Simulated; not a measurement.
```cif
data_Ni2O2
_chemical_formula_sum 'Ni2 O2'
_space_group_name_H-M_alt 'P42/mmc'
_space_group_IT_number 131
_space_group_name_Hall '-P 4c 2'
_cell_length_a 2.83022
_cell_length_b 2.83022
_cell_length_c 5.00871
_cell_angle_alpha 90.000
_cell_angle_beta 90.000
_cell_angle_gamma 90.000
loop_
_atom_site_label
_atom_site_type_symbol
_atom_site_symmetry_multiplicity
_atom_site_Wyckoff_symbol
_atom_site_fract_x
_atom_site_fract_y
_atom_site_fract_z
_atom_site_occupancy
Ni1 Ni 2 c 0.00000 0.50000 0.00000 1
O1 O 2 e 0.00000 0.00000 0.25000 1
```

### Question
Describe the stacking of atomic layers parallel to (101) and the surface mesh of an ideal cut.

### Answer
Surface mesh 2.830 Å × 5.753 Å, angle 90.0°, area 16.28 Å². The stacking repeats (up to a lateral shift) every 2.464 Å. Layers (atoms within 0.1 Å grouped), per mesh:

```csv
layer,height (Å),atoms,formal charge,gap to next (Å)
1,0.00,O,-2,0.62
2,0.62,Ni2,+4,0.62
3,1.23,O,-2,1.23
```

With formal charges Ni +2, O -2: the layers are charged, but a repeat unit that starts at layer 1 has no dipole, Tasker type II (non-polar for that cut).

The structure was relaxed: PBE, not spin-polarised, no dispersion term. The cell is a decorated prototype, which may or may not be a known phase. Worked out with spglib and pymatgen to 0.01 Å.
